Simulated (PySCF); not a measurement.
Gas-phase reaction: 2 AlHCl₂ + Cl₂ + 2 OH → 2 AlCl₃.H₂O

Computed with PySCF and rigid-rotor harmonic-oscillator thermochemistry at 1 bar. † marks an energy on the PBE0/def2-TZVP geometry and frequencies; other levels use their own. MP2 and CCSD(T) freeze the core. Open shells (unrestricted): OH (multiplicity 2, electronic degeneracy 4); the rest are closed-shell singlets. Spin-orbit splitting is ignored; it lowers the true energy and changes the entropy of OH. Adducts (AlCl₃.H₂O) have no counterpoise correction, and HF, PBE, BLYP, B3LYP and PBE0 lack dispersion. AlHCl₂, AlCl₃.H₂O: computed as isolated molecules; such fragments, hydroxides, amides, oligomers or adducts are transient or little studied in the gas. MP2 isn't extrapolated to the basis-set limit; its ΔH°(298 K) is -1308.4 kJ in def2-SVP and -1296.1 kJ in def2-TZVPP. CCSD(T) isn't extrapolated to the basis-set limit; its ΔH°(298 K) is -1231.0 kJ in def2-SVP and -1218.0 kJ in def2-TZVPP. The harmonic model lacks anharmonicity and excited electronic states, which grow with temperature; levels with a mode under 35 cm⁻¹ are left out. Soft modes under 120 cm⁻¹ make the harmonic entropy rough for AlCl₃.H₂O.

| level | ΔE electronic, kJ | ΔH°(298 K), kJ | ΔS°(298 K), J/K | ΔG°(1600 K), kJ |
|---|---|---|---|---|
| CCSD(T)/def2-TZVPP† | -1270 | -1218 | -414 | -581 |
| HF/def2-TZVP† | -1052 | -1000 | -414 | -363 |
| M06-2X/def2-TZVP† | -1306 | -1254 | -414 | -618 |
| MP2/def2-TZVPP† | -1348 | -1296 | -414 | -659 |
| PBE/def2-SVP | -1311 | -1260 | -420 | -612 |
| PBE0/def2-QZVP† | -1246 | -1194 | -414 | -557 |
| PBE0/def2-SVP† | -1315 | -1263 | -414 | -627 |
| LDA/def2-TZVP† | -1426 | -1374 | -414 | -737 |
| ωB97X-V/def2-TZVP† | -1267 | -1215 | -414 | -578 |
ΔH° is lowest at LDA/def2-TZVP† and highest at HF/def2-TZVP†. No reference value is set beside these.
